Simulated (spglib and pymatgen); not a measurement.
Space group Pnma (No. 62); a = 9.387 Å, b = 2.838 Å, c = 4.386 Å, α = β = γ = 90.00°

```csv
atom,site,symmetry,x,y,z
Al,4c,.m.,0.3566,0.2500,0.4506
H,4c,.m.,0.0909,0.2500,0.4106
O,4c,.m.,0.1977,0.2500,0.7050
O,4c,.m.,0.0547,0.2500,0.1958
```

The cell is strained by -2 % along [100]; perpendicular directions and fractional coordinates are kept.

### Question
What space group results, and how do the sites split?

### Answer
Orthorhombic, point group mmm (order 8, from 8), Pearson symbol oP16. (No energy is implied.) Sites in one of the equivalent settings:

Space group Pnma (No. 62); a = 9.199 Å, b = 2.838 Å, c = 4.386 Å, α = β = γ = 90.00°

```tsv
atom	site	symmetry	x	y	z
Al	4c	.m.	0.3566	0.2500	0.4506
H	4c	.m.	0.0909	0.2500	0.4106
O	4c	.m.	0.1977	0.2500	0.7050
O	4c	.m.	0.0547	0.2500	0.1958
```

The structure is the DFT-relaxed one (GGA, GGA+U or r2SCAN) of Materials Project entry mp-625152. By spglib and pymatgen, symprec 0.01 Å.
